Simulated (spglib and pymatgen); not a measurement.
Space group P6₃/mmc (No. 194); a = b = 7.257 Å, c = 5.799 Å, α = β = 90.00°, γ = 120.00°

| atom | site | symmetry | x | y | z |
|---|---|---|---|---|---|
| Nd | 2d | -6m2 | 0.6667 | 0.3333 | 0.2500 |
| Ho | 6h | mm2 | 0.1648 | 0.3296 | 0.2500 |

**Question.** Decompose the zone-centre vibrations into irreducible representations and say which are IR or Raman active.

**Answer.** Point group 6/mmm, 8 atoms in the primitive cell, 24 modes. Γ = A1g + A2g + 2B1g + E1g + 3E2g + 2A2u + B1u + B2u + 3E1u + E2u. Acoustic: A2u + E1u. IR active: A2u + 2E1u. Raman active: A1g + E1g + 3E2g. Silent: A2g + 2B1g + B1u + B2u + E2u. (Labels as in phonopy's character tables, standard setting.)

Structure: Materials Project mp-973685, relaxed with DFT. Worked out with spglib and pymatgen to 0.01 Å.
